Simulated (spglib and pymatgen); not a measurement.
A powder of Ca₃BI₃N₂ is trigonal.

Simulated powder pattern, Cu Kα, λ = 1.54184 Å (kinematic, ideal powder, no thermal factors, no anomalous dispersion; the 18 strongest lines at most, above 1 %, up to 2θ = 90°):

```tsv
2θ (°)	I/Imax (%)
17.53	8.2
18.17	9.7
21.38	15
23.86	11
25.35	42
26.19	13
28.20	10.0
28.27	100
37.91	37
38.07	7.3
42.78	28
43.56	8.7
48.31	9.9
52.07	12
58.47	7.2
62.70	12
65.05	6.8
69.59	7.2
```

Q: Assign Miller indices and find the cell.

A: Centring R, a = b = 16.9112 Å, c = 12.4661 Å, α = β = 90.00°, γ = 120.00°. Lines: 17.53° (2 1 -3 1), 18.17° (3 0 -3 0), 21.38° (0003), 23.86° (1 1 -2 3), 25.35° (4 0 -4 1), 26.19° (3 1 -4 2), 28.20° (0 3 -3 3)+(3 0 -3 3), 28.27° (0 4 -4 2), 37.91° (4 0 -4 4), 38.07° (4 3 -7 1), 42.78° (4 4 -8 0), 43.56° (0006), 48.31° (4 4 -8 3), 52.07° (8 0 -8 2), 58.47° (0 8 -8 4), 62.70° (4 4 -8 6), 65.05° (0 4 -4 8), 69.59° (4 8 -12 2). The structure behind the pattern has space group R32, hexagonal axes (No. 155); the lines alone need not fix it.

The structure is the DFT-relaxed one (GGA, GGA+U or r2SCAN) of Materials Project entry mp-1195197. By spglib and pymatgen, symprec 0.01 Å.
